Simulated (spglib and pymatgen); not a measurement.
# Y5Tl3: a form to analyse

Data:

```
CELL_PARAMETERS angstrom
      8.99975     0.00000     0.00000
     -4.49987     7.79401     0.00000
      0.00000     0.00000     6.69617
ATOMIC_POSITIONS crystal
  Y  0.66667 0.33333 0.00000
  Y  0.33333 0.66667 0.00000
  Y  0.33333 0.66667 0.50000
  Y  0.66667 0.33333 0.50000
  Y  0.76155 0.76155 0.75000
  Y  0.23845 0.23845 0.25000
  Y  0.00000 0.76155 0.25000
  Y  0.00000 0.23845 0.75000
  Y  0.23845 0.00000 0.75000
  Y  0.76155 0.00000 0.25000
  Tl 0.40153 0.40153 0.75000
  Tl 0.59847 0.59847 0.25000
  Tl 0.00000 0.40153 0.25000
  Tl 0.00000 0.59847 0.75000
  Tl 0.59847 0.00000 0.75000
  Tl 0.40153 0.00000 0.25000
```

**Question.** Determine the space group and list the independent atoms.

**Answer.** Hexagonal, point group 6/mmm, Pearson symbol hP16; the primitive cell holds 16 atoms. Sites, in one of the equivalent choices of origin:

Space group P6₃/mcm (No. 193); a = b = 8.9997 Å, c = 6.6962 Å, α = β = 90.00°, γ = 120.00°

```
atom  site  symmetry       x       y       z
----  ----  --------  ------  ------  ------
Y       4d       3.2  0.3333  0.6667  0.0000
Y       6g       m2m  0.2385  0.2385  0.2500
Tl      6g       m2m  0.5985  0.5985  0.2500
```

The structure is the DFT-relaxed one (GGA, GGA+U or r2SCAN) of Materials Project entry mp-1188434. (spglib and pymatgen; tolerance 0.01 Å.)
